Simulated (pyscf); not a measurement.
Structures and frequencies: ωB97X-D3(BJ)/def2-SVP in PySCF.

**Question.** Estimate the classical barrier height and the reaction energy of I• (SMILES [I]) + H₃Si–I (SMILES [SiH3]I) → I–SiH₂–I (SMILES I[SiH2]I) + H• (SMILES [H]) at ωB97X-D3(BJ)/def2-TZVP. The step runs on the doublet surface, breaks H–Si and forms I–Si; take the separated reactants as zero.

**Answer.** ΔE‡ = 17.4 kcal/mol, ΔE = +9.7 kcal/mol. ωB97M-D3(BJ)/def2-TZVP gives 25.2 kcal/mol and +17.9 kcal/mol. Zero-point energy shifts the barrier by -2.7 kcal/mol. It is a substitution at Si, with an imaginary mode of 540i cm⁻¹. One saddle was located; it need not be the lowest between these sides. The angle at the attacked Si is 155°. Left out: the spin-orbit lowering of I, which is large for Br, Se, Te and I. Elements past Kr carry the def2 core potentials, without spin-orbit coupling.
